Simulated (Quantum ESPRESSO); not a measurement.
Field gradients of TlAsF6 from the PAW reconstruction of the field gradient on a scalar-relativistic PBE ground state (a modified build of Quantum ESPRESSO, JTH datasets). The input of pw.x:

```
&CONTROL
  calculation = 'scf'
  prefix = 'x'
  pseudo_dir = './pseudo'
  outdir = './out'
  tprnfor = .true.
/
&SYSTEM
  ibrav = 0
  nat = 8
  ntyp = 3
  ecutwfc = 45
  ecutrho = 180
  occupations = 'fixed'
  nbnd = 39
/
&ELECTRONS
  conv_thr = 1e-11
/
ATOMIC_SPECIES
Tl 204.380 Tl.GGA_PBE-JTH.UPF
As 74.922 As.GGA_PBE-JTH.UPF
F 18.998 F.GGA_PBE-JTH.UPF
CELL_PARAMETERS angstrom
    3.720725056077     2.148161612707     2.482723000000
   -3.720725056077     2.148161612707     2.482723000000
   -0.000000000000    -4.296323225413     2.482723000000
ATOMIC_POSITIONS crystal
Tl     0.000000000000     0.000000000000     0.000000000000
As     0.500000000000     0.500000000000     0.500000000000
F      0.697874907415     0.784682071073     0.428933433185
F      0.302125092585     0.215317928927     0.571066566815
F      0.428933433185     0.697874907415     0.784682071073
F      0.571066566815     0.302125092585     0.215317928927
F      0.784682071073     0.428933433185     0.697874907415
F      0.215317928927     0.571066566815     0.302125092585
K_POINTS automatic
5 5 5 0 0 0
```
The cell was made here from a computed Materials Project entry: F3 and its equivalents moved by 0.04 Å along (0.43, -0.90, 0.06), space group kept. The parent is TlAsF6 in R-3; whether this form has been observed was not checked. Stability against distortions was not tested.

Vzz is the sum of three terms, each taken along its main axis: the smooth valence density, the ions (nucleus and frozen core) with the augmentation charges of all other spheres, and the all-electron minus smooth density in the atom's own sphere. The split hangs on the datasets.  Cores are frozen. Against all-electron runs on small test molecules, this scheme's |Vzz| missed by −8 % on As, −6 to +4 % (−29 % in KF) on F. Tl had no test against all-electron runs. Spin–orbit coupling is left out, a limit on Tl.

```tsv
site	smooth valence density	ions and other spheres	own sphere	Vzz (a.u.)
Tl (atom 1)	-0.067	0.068	?	?
As (atom 2)	-0.059	0.054	?	?
F (atoms 3, 4, 5, 6, 7, 8)	-0.083	0.433	?	?
```

Q: Fill in the missing entries.

A: 
- Tl (atom 1), own sphere: -0.111
- Tl (atom 1), Vzz (a.u.): -0.111
- As (atom 2), own sphere: -0.105
- As (atom 2), Vzz (a.u.): -0.109
- F (atoms 3, 4, 5, 6, 7, 8), own sphere: 1.604
- F (atoms 3, 4, 5, 6, 7, 8), Vzz (a.u.): 1.954
